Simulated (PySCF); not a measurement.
This singlet lies 1.33 eV below the relaxed triplet at the level B3LYP-D3(BJ)/def2-TZVP (PySCF).

Cartesian coordinates (Å):
```xyz
10

C      2.2217     0.2275    -0.0764
C      0.8888     0.2593    -0.1767
Ge    -0.2028    -0.9262     0.9823
C     -1.9901    -0.3272     0.2801
H      2.8779     0.8495    -0.6796
H      2.7176    -0.4350     0.6281
H      0.4425     0.9422    -0.8985
H     -2.0352    -0.5081    -0.7989
H     -2.8253    -0.8347     0.7610
H     -2.0951     0.7527     0.4269
```
Charge 0, multiplicity 1.

**Question.** Predict the HOMO, total energy, HOMO–LUMO gap, LUMO and dipole moment from PBE-D3(BJ)/def2-TZVP // B3LYP-D3(BJ)/def2-TZVP in PySCF.

**Answer.** 
```yaml
HOMO: -5.13 eV
total_energy: -2194.4436 Ha
HOMO–LUMO gap: 1.95 eV
LUMO: -3.18 eV
dipole_moment: 0.98 D
```
